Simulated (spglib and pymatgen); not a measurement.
**Pr3Si2S8Cl: one structure**

Space group C2/c (No. 15); a = 15.8209 Å, b = 7.7386 Å, c = 11.0511 Å, α = γ = 90.00°, β = 97.67°

| atom | site | symmetry | x | y | z |
|---|---|---|---|---|---|
| Pr | 8f | 1 | 0.1956 | 0.1225 | 0.1855 |
| Pr | 4e | 2 | 0.0000 | 0.6220 | 0.2500 |
| Si | 8f | 1 | 0.1598 | 0.5323 | 0.0292 |
| S | 8f | 1 | 0.0659 | 0.3425 | 0.0490 |
| S | 8f | 1 | 0.3538 | 0.2500 | 0.3579 |
| S | 8f | 1 | 0.2838 | 0.4272 | 0.0854 |
| S | 8f | 1 | 0.1474 | 0.4104 | 0.3394 |
| Cl | 4e | 2 | 0.0000 | 0.0068 | 0.7500 |

Q: List the spots of the zero-order Laue zone for the beam along [211].

A: one of each Friedel pair, out to 0.53 1/Å (kinematic intensities, thin crystal, no double diffraction; above 0.5 % of the strongest):

| hkl | g (1/Å) | d (Å) | I (%) |
|---|---|---|---|
| 1 -1 -1 | 0.166 | 6.025 | 20 |
| 1 1 -3 | 0.302 | 3.313 | 20 |
| 0 2 -2 | 0.316 | 3.160 | 0.6 |
| 2 -2 -2 | 0.332 | 3.012 | 100 |
| 2 0 -4 | 0.370 | 2.699 | 65 |
| 1 -3 1 | 0.405 | 2.468 | 27 |
| 3 -1 -5 | 0.488 | 2.048 | 0.5 |
| 3 -3 -3 | 0.498 | 2.008 | 5.1 |
| 2 -4 0 | 0.532 | 1.878 | 2.2 |

The structure is the DFT-relaxed one (GGA, GGA+U or r2SCAN) of Materials Project entry mp-556179. By spglib and pymatgen, symprec 0.01 Å.
